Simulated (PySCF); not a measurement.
Gas-phase reaction: C2H4 + 2 C3H4 (propyne) ⇌ 2 C4H6 (butadiene)

Energies from PySCF (xtb for GFN2), thermal terms from the rigid-rotor harmonic-oscillator model, ideal gas at 1 bar. 'Table' is the NASA 1993 thermochemical table (part measured, part estimated). † marks an energy on the PBE0/def2-TZVP geometry and frequencies; other levels use their own. All species are closed-shell singlets.

Levels: a) HF/def2-TZVP†; b) LDA/def2-TZVP†; c) M06-2X/def2-TZVP†; d) GFN2-xTB.

Q: Order the levels by the distance of their ΔH°(298 K) from the table for this reaction, closest first.

A: c (+7 kJ), a (+20 kJ), d (+33 kJ), b (-61 kJ)

The table gives -202 kJ. The order holds for this reaction alone, and for the 1993 entries, some of which have been revised since.
